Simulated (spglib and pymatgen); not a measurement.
Total pair distribution g(r) of the ideal crystal, all pairs weighted alike, broadened by a Gaussian of σ = 0.08 Å:

| r (Å) | g(r) |
|---|---|
| 2.0 | 0.00 |
| 2.1 | 0.06 |
| 2.2 | 0.58 |
| 2.3 | 1.26 |
| 2.4 | 0.58 |
| 2.5 | 0.06 |
| 2.6 | 0.01 |
| 2.7 | 0.18 |
| 2.8 | 1.58 |
| 2.9 | 3.63 |
| 3.0 | 2.52 |
| 3.1 | 1.23 |
| 3.2 | 1.91 |
| 3.3 | 1.72 |
| 3.4 | 1.49 |
| 3.5 | 1.96 |
| 3.6 | 1.46 |
| 3.7 | 1.36 |
| 3.8 | 0.88 |
| 3.9 | 0.28 |
| 4.0 | 0.31 |
| 4.1 | 0.30 |
| 4.2 | 0.48 |
| 4.3 | 0.60 |
| 4.4 | 0.39 |
| 4.5 | 0.41 |
| 4.6 | 0.95 |
| 4.7 | 1.30 |
| 4.8 | 1.14 |
| 4.9 | 0.56 |
| 5.0 | 0.52 |
| 5.1 | 0.67 |
| 5.2 | 0.88 |
| 5.3 | 1.30 |
| 5.4 | 2.03 |
| 5.5 | 2.14 |
| 5.6 | 1.12 |
| 5.7 | 0.73 |
| 5.8 | 1.22 |
| 5.9 | 1.07 |
| 6.0 | 0.65 |

**Question.** Pick the candidate that matches the pair distribution.
(A) Mn2P12W, C2/c (No. 15), a = 15.9615 Å, b = 5.7092 Å, c = 10.5468 Å, α = γ = 90.00°, β = 115.96°
(B) NiP8W, P-31c (No. 163), a = b = 6.2259 Å, c = 8.7473 Å, α = β = 90.00°, γ = 120.00°
(C) Na6P4W, P6₃mc (No. 186), a = b = 9.1000 Å, c = 7.1312 Å, α = β = 90.00°, γ = 120.00°
(D) Na4WO5, P-1 (No. 2), a = 5.6232 Å, b = 5.6461 Å, c = 8.4161 Å, α = 101.42°, β = 109.17°, γ = 102.05°

**Answer.** C, Na6P4W, P6₃mc (No. 186), a = b = 9.1000 Å, c = 7.1312 Å, α = β = 90.00°, γ = 120.00°

Other candidates: Na4WO5, DFT-relaxed, Materials Project mp-19334; Mn2P12W, DFT-relaxed, Materials Project mp-1193594; NiP8W, DFT-relaxed, Materials Project mp-1209791.

Structure: Materials Project mp-9007, relaxed with DFT. By spglib and pymatgen, symprec 0.01 Å.
